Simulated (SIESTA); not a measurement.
A self-consistent single point of ZnSe (R3m, 2 atoms in the cell) with SIESTA.

Computed with LDA PW92, numerical atomic orbitals DZP, PseudoDojo LDA standard norm-conserving potentials (rewritten from UPF to PSML) (SIESTA 5.4.2).

The change in words: lattice scaled by 0.98. Reference geometry:
```
CELL_PARAMETERS angstrom
      0.00000     2.82083     2.82083
      2.82083     0.00000     2.82083
      2.82083     2.82083     0.00000
ATOMIC_POSITIONS crystal
  Zn 0.00512 0.00512 0.00512
  Se 0.25000 0.25000 0.25000
```

Reference input (self-consistent single point, DFT, LDA PW92, numerical atomic orbitals DZP, PseudoDojo LDA standard norm-conserving potentials (rewritten from UPF to PSML)): XC.functional = LDA; XC.authors = PW92; potentials = PseudoDojo LDA standard; PAO.BasisSize = DZP; PAO.EnergyShift = 0.01 Ry; MeshCutoff = 350 Ry; kgrid.MonkhorstPack = 8 8 8; OccupationFunction = FD; ElectronicTemperature = 10 meV; MaxSCFIterations = 150; SCF.Mixer.Method = Pulay; SCF.Mixer.Weight = 0.25. This run's input differs from it in these lines:

```diff
@@ -12,5 +12,5 @@
 %block LatticeVectors
-     0.000000000    2.820825000    2.820825000
-     2.820825000    0.000000000    2.820825000
-     2.820825000    2.820825000    0.000000000
+     0.000000000    2.764408000    2.764408000
+     2.764408000    0.000000000    2.764408000
+     2.764408000    2.764408000    0.000000000
 %endblock LatticeVectors
```

Log, with long lists cut:

```
        iscf     Eharris(eV)        E_KS(eV)     FreeEng(eV)     dDmax    Ef(eV) dHmax(eV)
   scf:    1    -8929.178096    -8962.727449    -8962.727467  0.826932  0.000260 34.291394
   scf:    2    -8988.739858    -8979.378752    -8979.378752  0.447974 -2.016674  7.288449
   scf:    3    -8980.264266    -8979.903555    -8979.903555  0.118752 -2.267906  2.254600
   scf:    4    -8979.876637    -8979.890319    -8979.890319  0.005930 -2.200395  2.537917
   scf:    5    -8979.975609    -8979.950738    -8979.950738  0.049449 -2.968564  0.234151
   scf:    6    -8979.951518    -8979.951335    -8979.951335  0.008098 -2.910344  0.036272
   scf:    7    -8979.951339    -8979.951337    -8979.951337  0.000067 -2.910951  0.033616
   scf:    8    -8979.951358    -8979.951350    -8979.951350  0.001195 -2.917192  0.002594
mix: Pulay -- inversion failed, > SVD [rank/size] 4 / 7
   scf:    9    -8979.951350    -8979.951350    -8979.951350  0.000116 -2.917930  0.000893
mix: Pulay -- inversion failed, > SVD [rank/size] 4 / 7
   scf:   10    -8979.951350    -8979.951350    -8979.951350  0.000025 -2.917745  0.000033
SCF Convergence by DM+H criterion
max |DM_out - DM_in|         :     0.0000254032
max |H_out - H_in|      (eV) :     0.0000334258
SCF cycle converged after 10 iterations

Using DM_out to compute the final energy and forces

siesta: E_KS(eV) =            -8979.9514

siesta: E_KS - E_eggbox =     -8979.9514

siesta: Atomic forces (eV/Ang):
     1   -0.249607   -0.249607   -0.249607
     2    0.251381    0.251381    0.251381
   Tot    0.001774    0.001774    0.001774
   Max    0.251381
   Res    0.250496    sqrt( Sum f_i^2 / 3N )
   Max    0.251381    constrained

Stress tensor Voigt[x,y,z,yz,xz,xy] (kbar):      -23.73      -23.73      -23.73      -10.90      -10.90      -10.90
(Free)E + p*V (eV/cell)    -8979.3257
Target enthalpy (eV/cell)    -8979.9514

siesta: Program's energy decomposition (eV):
siesta: FreeEng =     -8979.951350

   [... lines left out ...]
siesta:    -0.014809   -0.006803   -0.006803
siesta:    -0.006803   -0.014809   -0.006803
siesta:    -0.006803   -0.006803   -0.014809

siesta: Cell volume =         42.250944 Ang**3

siesta: Pressure (static):
siesta:                Solid            Molecule  Units
siesta:           0.00016129          0.00007386  Ry/Bohr**3
siesta:           0.01480874          0.00678176  eV/Ang**3
siesta:          23.72621773         10.86557891  kBar
```

The run converged in 10 iterations. Against the reference run the free energy hardly moves (within 1 meV/atom), the pressure goes from -2.15 to 2.37 GPa, the largest force goes from 0.368 to 0.435 eV/Å and the gap on the mesh goes from 1.271 to 1.581 eV.

The starting cell has typed, rounded lattice constants, without a prior relaxation at this level. Its lattice was rescaled by up to half a per cent. One atom was moved a little off its site on purpose. For this run, on top of that: lattice scaled by 0.98. Values carry the incompleteness of an atom-centred basis.
